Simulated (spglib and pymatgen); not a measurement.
Space group Pnnm (No. 58); a = 7.017 Å, b = 7.294 Å, c = 3.899 Å, α = 90.00°, β = 90.00°, γ = 90.00°

```
atom  site  symmetry       x       y       z
----  ----  --------  ------  ------  ------
Lu      2b     ..2/m  0.0000  0.0000  0.5000
Fe      4g       ..m  0.3552  0.0987  0.0000
Fe      4g       ..m  0.0880  0.3538  0.0000
Ge      4g       ..m  0.7789  0.2088  0.0000
```

What layers does a cut along (010) meet, and what is the surface unit cell?

Surface mesh 3.899 Å × 7.017 Å, angle 90.0°, area 27.36 Å². The stacking repeats (up to a lateral shift) every 7.294 Å. Layers (atoms within 0.1 Å grouped), per mesh:

```csv
layer,height (Å),atoms,gap to next (Å)
1,0.00,Lu,0.72
2,0.72,Fe,0.35
3,1.07,Fe,0.46
4,1.52,Ge,0.60
5,2.12,Ge,0.46
6,2.58,Fe,0.35
7,2.93,Fe,0.72
8,3.65,Lu,0.72
9,4.37,Fe,0.35
10,4.71,Fe,0.46
11,5.17,Ge,0.60
12,5.77,Ge,0.46
13,6.23,Fe,0.35
14,6.57,Fe,0.72
```

Coordinates from mp-1104267 of the Materials Project (computed, not measured). By spglib and pymatgen, symprec 0.01 Å.
